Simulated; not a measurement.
# Conductance against length: chain of 1 thiophene ring with isocyanide ends, between Au (111) faces with adatoms, and longer members, part 4 of 5

Aim: the decay constant of the conductance with molecular length.

DFT PBE, plane waves, PAW; relaxation of a junction, electrodes held but for their tips (the session's first sound run).

So far, conductance of the junction (G₀): step 3 (transmission between the leads, 85 atoms, molecule oligothiophene 1, isocyanide …) 0.0456; step 6 (transmission between the leads, 92 atoms, molecule oligothiophene 2, isocyanide …) 0.0268.

## 8. Relaxation of the scattering region, 99 atoms, molecule oligothiophene 3, isocyanide ends, units 3

This step: DFT PBE, plane waves, PAW; relaxation of a junction, electrodes held but for their tips.

System of this step: chain of 3 thiophene rings with isocyanide ends, between Au (111) faces with adatoms. The cell holds 99 atoms: 74 Au, 14 C, 2 N, 3 S and 6 H. Cell: a = 8.825 Å, b = 8.825 Å, c = 40.680 Å, α = 90.0°, β = 90.0°, γ = 60.0°. Electrodes: Au (111) 3x3 face with an adatom; the apex atoms were set 19.400 Å apart; the free molecule is [C-]#[N+]c1ccc(-c2ccc(-c3ccc([N+]#[C-])s3)s2)s1. Regions: lower lead, 37 atoms (37 Au); bridge, 25 atoms (14 C, 2 N, 3 S and 6 H); upper lead, 37 atoms (37 Au). The structure is stacked along c, and the current runs across the ab planes.

The bridge and the electrodes' tips relax, while 72 atoms stay at the lead's spacing, so that the ends still repeat as a lead.

input.yaml

```yaml
crystal:
  lattice:
    - [8.8246926292, 0.0, 0.0]
    - [4.4123463146, 7.6424079975, 0.0]
    - [0.0, 0.0, 40.6795357963]
  atoms:
    - { symbol: Au, position: [0.722222222, 0.722222222, 0.0] }
    - { symbol: Au, position: [0.722222222, 0.055555556, 0.0] }
    - { symbol: Au, position: [0.722222222, 0.388888889, 0.0] }
    - { symbol: Au, position: [0.055555556, 0.722222222, 0.0] }
    - { symbol: Au, position: [0.055555556, 0.055555556, 0.0] }
    - { symbol: Au, position: [0.055555556, 0.388888889, 0.0] }
    - { symbol: Au, position: [0.388888889, 0.722222222, 0.0] }
    - { symbol: Au, position: [0.388888889, 0.055555556, 0.0] }
    - { symbol: Au, position: [0.388888889, 0.388888889, 0.0] }
    - { symbol: Au, position: [0.833333333, 0.833333333, 0.059041409] }
    - { symbol: Au, position: [0.833333333, 0.166666667, 0.059041409] }
    - { symbol: Au, position: [0.833333333, 0.5, 0.059041409] }
    - { symbol: Au, position: [0.166666667, 0.833333333, 0.059041409] }
    - { symbol: Au, position: [0.166666667, 0.166666667, 0.059041409] }
    - { symbol: Au, position: [0.166666667, 0.5, 0.059041409] }
    - { symbol: Au, position: [0.5, 0.833333333, 0.059041409] }
    - { symbol: Au, position: [0.5, 0.166666667, 0.059041409] }
    - { symbol: Au, position: [0.5, 0.5, 0.059041409] }
    - { symbol: Au, position: [0.944444444, 0.944444444, 0.118082818] }
    - { symbol: Au, position: [0.944444444, 0.277777778, 0.118082818] }
    - { symbol: Au, position: [0.944444444, 0.611111111, 0.118082818] }
    - { symbol: Au, position: [0.277777778, 0.944444444, 0.118082818] }
    - { symbol: Au, position: [0.277777778, 0.277777778, 0.118082818] }
    - { symbol: Au, position: [0.277777778, 0.611111111, 0.118082818] }
    - { symbol: Au, position: [0.611111111, 0.944444444, 0.118082818] }
    - { symbol: Au, position: [0.611111111, 0.277777778, 0.118082818] }
    - { symbol: Au, position: [0.611111111, 0.611111111, 0.118082818] }
    - { symbol: Au, position: [0.055555556, 0.055555556, 0.177124228] }
    - { symbol: Au, position: [0.055555556, 0.388888889, 0.177124228] }
    - { symbol: Au, position: [0.055555556, 0.722222222, 0.177124228] }
[... 7 lines left out ...]
    - { symbol: C, position: [0.546314851, 0.500028304, 0.281042946] }
    - { symbol: "N", position: [0.572969046, 0.500044593, 0.309248317] }
    - { symbol: C, position: [0.60780152, 0.500065619, 0.344544377] }
    - { symbol: C, position: [0.752495253, 0.500155519, 0.356785135] }
    - { symbol: C, position: [0.752234293, 0.500154274, 0.391887328] }
    - { symbol: C, position: [0.607511066, 0.500062964, 0.405229605] }
    - { symbol: S, position: [0.473805195, 0.49998183, 0.374292195] }
    - { symbol: C, position: [0.564440127, 0.500032493, 0.439649933] }
    - { symbol: C, position: [0.420237864, 0.500019004, 0.452930428] }
    - { symbol: C, position: [0.420253524, 0.499987721, 0.488028202] }
    - { symbol: C, position: [0.564468396, 0.499976021, 0.501308692] }
    - { symbol: S, position: [0.697358492, 0.500005541, 0.470479311] }
    - { symbol: C, position: [0.607570108, 0.499945087, 0.535729012] }
    - { symbol: C, position: [0.752385029, 0.499853023, 0.549071287] }
    - { symbol: C, position: [0.752648549, 0.499848967, 0.584173477] }
    - { symbol: C, position: [0.607864596, 0.499939474, 0.596414225] }
    - { symbol: S, position: [0.47378299, 0.500026329, 0.56666641] }
    - { symbol: "N", position: [0.573011899, 0.49995883, 0.631710276] }
    - { symbol: C, position: [0.546342053, 0.499973869, 0.659915644] }
    - { symbol: H, position: [0.853291549, 0.500218905, 0.341600986] }
    - { symbol: H, position: [0.854994151, 0.500219273, 0.406469753] }
    - { symbol: H, position: [0.317195128, 0.500031848, 0.438441327] }
    - { symbol: H, position: [0.317224683, 0.499972765, 0.5025173] }
    - { symbol: H, position: [0.85520962, 0.499788665, 0.534488879] }
    - { symbol: H, position: [0.853509204, 0.499783547, 0.599357635] }
[... 29 lines left out ...]
    - { symbol: Au, position: [0.611111111, 0.944444444, 0.940958591] }
    - { symbol: Au, position: [0.611111111, 0.277777778, 0.940958591] }
    - { symbol: Au, position: [0.944444444, 0.611111111, 0.940958591] }
    - { symbol: Au, position: [0.944444444, 0.944444444, 0.940958591] }
    - { symbol: Au, position: [0.944444444, 0.277777778, 0.940958591] }
    - { symbol: Au, position: [0.277777778, 0.611111111, 0.940958591] }
    - { symbol: Au, position: [0.277777778, 0.944444444, 0.940958591] }
    - { symbol: Au, position: [0.277777778, 0.277777778, 0.940958591] }
kpoints:
  mp_grid: { grid: [2, 2, 1] }
scf:
  occupations: { method: fermi_dirac, width: 0.1 }
hamiltonian:
  xc: pbe
relax:
  constraints:
    - { sites: [0, 1, 2, 3, 4, 5, 6, 7, 8, 9, 10, 11, 12, 13, 14, 15, 16, 17, 18, 19, 20, 21, 22, 23, 24, 25, 26, 27, 28, 29, 30, 31, 32, 33, 34, 35, 63, 64, 65, 66, 67, 68, 69, 70, 71, 72, 73, 74, 75, 76, 77, 78, 79, 80, 81, 82, 83, 84, 85, 86, 87, 88, 89, 90, 91, 92, 93, 94, 95, 96, 97, 98] }
  f_tol: 0.05
  max_steps: 35
```

The run is started by

```bash
$ dft run input.yaml --threads 16 --pin off --max-ram 61440MiB --backend cuda --events-out ev --progress --plain --runs-dir out --max-vram 78GiB
```

Numbers of over 12 decimals in the logs are rounded to 6 here.

What it wrote:

```text
[...]
SCF 1 converged in 9 iterations: F = -980118.656376 eV  dr2 = 6.00e-5
[...]
SCF 2 converged in 6 iterations: F = -980119.069695 eV  dr2 = 1.04e-5
[...]
SCF 3 converged in 6 iterations: F = -980119.276281 eV  dr2 = 7.23e-5
[...]
SCF 4 converged in 5 iterations: F = -980119.297028 eV  dr2 = 8.38e-6
[...]
SCF 5 converged in 6 iterations: F = -980119.301867 eV  dr2 = 5.74e-7
[...]
- { symbol: Au, position: [0.277778, 0.944444, 0.763834] }
    - { symbol: Au, position: [0.611111, 0.277778, 0.763834] }
    - { symbol: Au, position: [0.611111111, 0.611111, 0.763834] }
    - { symbol: Au, position: [0.611111, 0.944444, 0.763834] }
    - { symbol: Au, position: [0.944444, 0.277778, 0.763834] }
[...]
- { symbol: Au, position: [0.944444, 0.277778, 0.940959] }
    - { symbol: Au, position: [0.277777778, 0.611111, 0.940959] }
    - { symbol: Au, position: [0.277778, 0.944444, 0.940959] }
    - { symbol: Au, position: [0.277778, 0.277778, 0.940959] }
[key lines of the parts left out:]
SCF converged after 8 iterations
```

Elapsed: 17 s, on 1 × NVIDIA GB200 with 16 threads of Arm Neoverse V2, shared host; peak memory 2 GiB.

Step by step:

```tsv
step	energy less that of the first step (eV)	largest force component (eV/Å)
1	0.0000	3.9096
2	-0.4133	2.5961
3	-0.6199	0.5387
4	-0.6407	0.2837
5	-0.6455	0.1270
6	-0.6501	0.1408
7	-0.6540	0.0621
8	-0.6550	0.0469
```

The atoms that moved most (Å):

```tsv
atom	dx	dy	dz	length
C48	-0.540	-0.003	0.021	0.540
C45	-0.540	0.002	-0.021	0.540
H60	-0.539	0.000	-0.002	0.539
H59	-0.539	0.000	0.002	0.539
C47	-0.538	0.000	-0.011	0.538
C46	-0.538	0.000	0.011	0.538
H61	-0.535	0.005	-0.031	0.536
H58	-0.535	-0.005	0.031	0.536
```

The largest force component on a free atom ends at 0.047 eV/Å, under the limit of 0.05. The apex atoms end 19.34 Å apart, and their nearest bridge atoms lie at 1.98 Å (Au–C) and 1.98 Å (Au–C).

## 9. Transmission, 99 atoms, molecule oligothiophene 3, isocyanide ends, units 3

This step: DFT PBE, plane waves, PAW; transmission of a junction between electrodes.

The transmission is computed for this geometry in the same way.

input.yaml

```yaml
crystal:
  lattice:
    - [8.8246926292, 0.0, 0.0]
    - [4.4123463146, 7.6424079975, 0.0]
    - [0.0, 0.0, 40.6795357963]
  atoms:
    - { symbol: Au, position: [0.722222222, 0.722222222, 2.9e-09] }
    - { symbol: Au, position: [0.722222222, 0.055555556, 2.9e-09] }
    - { symbol: Au, position: [0.722222222, 0.388888889, 2.9e-09] }
    - { symbol: Au, position: [0.055555556, 0.722222222, 2.9e-09] }
    - { symbol: Au, position: [0.0555555555, 0.055555556, 2.9e-09] }
    - { symbol: Au, position: [0.0555555555, 0.388888889, 2.9e-09] }
    - { symbol: Au, position: [0.388888889, 0.722222222, 2.9e-09] }
    - { symbol: Au, position: [0.3888888885, 0.055555556, 2.9e-09] }
    - { symbol: Au, position: [0.388888889, 0.388888889, 2.9e-09] }
    - { symbol: Au, position: [0.8333333335, 0.833333333, 0.0590414119] }
    - { symbol: Au, position: [0.833333333, 0.166666667, 0.0590414119] }
    - { symbol: Au, position: [0.833333333, 0.5, 0.0590414119] }
    - { symbol: Au, position: [0.166666667, 0.833333333, 0.0590414119] }
    - { symbol: Au, position: [0.1666666665, 0.166666667, 0.0590414119] }
    - { symbol: Au, position: [0.166666667, 0.5, 0.0590414119] }
    - { symbol: Au, position: [0.5, 0.833333333, 0.0590414119] }
    - { symbol: Au, position: [0.5, 0.166666667, 0.0590414119] }
    - { symbol: Au, position: [0.5, 0.5, 0.0590414119] }
    - { symbol: Au, position: [0.9444444445, 0.944444444, 0.1180828214] }
    - { symbol: Au, position: [0.944444444, 0.277777778, 0.1180828214] }
    - { symbol: Au, position: [0.9444444445, 0.611111111, 0.1180828214] }
    - { symbol: Au, position: [0.277777778, 0.944444444, 0.1180828214] }
    - { symbol: Au, position: [0.277777778, 0.277777778, 0.1180828214] }
    - { symbol: Au, position: [0.277777778, 0.611111111, 0.1180828214] }
    - { symbol: Au, position: [0.6111111115, 0.944444444, 0.1180828214] }
    - { symbol: Au, position: [0.611111111, 0.277777778, 0.1180828214] }
    - { symbol: Au, position: [0.611111111, 0.611111111, 0.1180828214] }
    - { symbol: Au, position: [0.0555555555, 0.055555556, 0.1771242309] }
    - { symbol: Au, position: [0.0555555555, 0.388888889, 0.1771242309] }
    - { symbol: Au, position: [0.055555556, 0.722222222, 0.1771242309] }
[... 7 lines left out ...]
    - { symbol: C, position: [0.5082159156, 0.5011731499, 0.281346247] }
    - { symbol: "N", position: [0.5248517124, 0.5012129258, 0.310319442] }
    - { symbol: C, position: [0.5558470988, 0.501295468, 0.342952418] }
    - { symbol: C, position: [0.6990789407, 0.5001368948, 0.357339073] }
    - { symbol: C, position: [0.6935048999, 0.5001362288, 0.3918368559] }
    - { symbol: C, position: [0.5472423864, 0.5005890679, 0.404993272] }
    - { symbol: S, position: [0.4137831325, 0.500246593, 0.3730872345] }
    - { symbol: C, position: [0.5030846799, 0.500354759, 0.4391439422] }
    - { symbol: C, position: [0.3592565524, 0.5000203893, 0.4531930547] }
    - { symbol: C, position: [0.3592769416, 0.4999796107, 0.487765542] }
    - { symbol: C, position: [0.5034394389, 0.499645241, 0.5018146546] }
    - { symbol: S, position: [0.6396981196, 0.5, 0.4704792984] }
    - { symbol: C, position: [0.5478314543, 0.4994109321, 0.5359653247] }
    - { symbol: C, position: [0.6936411288, 0.4998637712, 0.5491217408] }
    - { symbol: C, position: [0.6992158355, 0.4998631052, 0.5836195237] }
    - { symbol: C, position: [0.5571425668, 0.498704532, 0.5980061787] }
    - { symbol: S, position: [0.4140297255, 0.499753407, 0.5678713622] }
    - { symbol: "N", position: [0.5260646382, 0.4987870742, 0.6306391548] }
    - { symbol: C, position: [0.5093890654, 0.4988268501, 0.6596123498] }
    - { symbol: H, position: [0.8027340349, 0.4996344687, 0.3427864774] }
    - { symbol: H, position: [0.7946816715, 0.4995467379, 0.4072317148] }
    - { symbol: H, position: [0.2561461852, 0.5000504193, 0.438478226] }
    - { symbol: H, position: [0.2561966045, 0.4999495807, 0.5024803707] }
    - { symbol: H, position: [0.7942284094, 0.5004532621, 0.5337268819] }
    - { symbol: H, position: [0.8023685036, 0.5003655313, 0.5981721193] }
[... 29 lines left out ...]
    - { symbol: Au, position: [0.6111111115, 0.944444444, 0.9409585939] }
    - { symbol: Au, position: [0.611111111, 0.277777778, 0.9409585939] }
    - { symbol: Au, position: [0.9444444445, 0.611111111, 0.9409585939] }
    - { symbol: Au, position: [0.9444444445, 0.944444444, 0.9409585939] }
    - { symbol: Au, position: [0.944444444, 0.277777778, 0.9409585939] }
    - { symbol: Au, position: [0.277777778, 0.611111111, 0.9409585939] }
    - { symbol: Au, position: [0.277777778, 0.944444444, 0.9409585939] }
    - { symbol: Au, position: [0.277777778, 0.277777778, 0.9409585939] }
kpoints:
  mp_grid: { grid: [4, 4, 1] }
scf:
  occupations: { method: fermi_dirac, width: 0.1 }
hamiltonian:
  xc: pbe
output:
  transmission: { leads: [[90, 0]], e_range: [-0.7, 0.7], de: 0.035, kmesh: [4, 4] }
  dos: { projected: true, e_range: [-5, 4] }
  write_potential: true
  write_density: true
  volumetric_format: npy
```

What it wrote:

```text
[...]
Crystal: 99 atoms, lattice volume = 2743.505 Å³
Basis set: ecut = 420 eV, 53733 PW (Γ)
Bands: 898, of which v1, the nominal top of the filled ones, is band 748 counted from 1 (747 counted from 0)
Symmetry: 2 space group operations
[...]
k-points: 7 of 16 (time reversal used)
[...]
transmission: 126 of 610 steps passed
transmission: 185 of 610 steps passed
[...]
SCF converged after 11 iterations
[...]
--- Transmission ---
  basis      : 595 plane waves across, 61 finite elements along
  points     : 10, standing for a mesh of 4 x 4
[...]
filled         : 0.2 meV over the level at which it is neutral
    channels       : 7.687500e0 a spin
[...]
junction   : crystal 0 to crystal 0, -0.50 to 37.77 Å
    transmission   : 1.184128e-2 a spin
[...]
resistance     : 5.9500e-1 Ω µm² beyond half of each lead's own
```

It took 8.6 min on 1 × NVIDIA GB200 with 16 threads; peak memory 18 GiB; 82 min of CPU time.

(Part 4 of 5 ends here.)

[Logs are printed without paths, hosts, clocks, repeated set-up lines and the standing remarks that a program may print on its own settings, such as how far it seeks lower states.]

[Hosts, paths, dates, database ids (printed as entryN), source tags and the programs' standing remarks are cut or masked in the printed files.]
